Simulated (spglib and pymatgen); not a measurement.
Space group Pnma (No. 62); a = 7.986 Å, b = 6.027 Å, c = 10.653 Å, α = β = γ = 90.00°

```csv
atom,site,symmetry,x,y,z
Rb,4c,.m.,0.1645,0.2500,0.9107
Rb,4c,.m.,0.4848,0.2500,0.1955
Mn,4c,.m.,0.2328,0.2500,0.5796
O,4c,.m.,0.2955,0.2500,0.4320
O,4c,.m.,0.0274,0.2500,0.5835
O,8d,1,0.1920,0.5287,0.1505
```

Problem. How many optical modes are there at Γ, of which symmetry, and which show in IR and Raman spectra?

Solution. Point group mmm, 28 atoms in the primitive cell, 84 modes. Γ = 13Ag + 8B1g + 13B2g + 8B3g + 8Au + 13B1u + 8B2u + 13B3u. Acoustic: B1u + B2u + B3u. IR active: 12B1u + 7B2u + 12B3u. Raman active: 13Ag + 8B1g + 13B2g + 8B3g. Silent: 8Au. (Labels as in phonopy's character tables, standard setting.)

The structure is the DFT-relaxed one (GGA, GGA+U or r2SCAN) of Materials Project entry mp-505209. By spglib and pymatgen, symprec 0.01 Å.
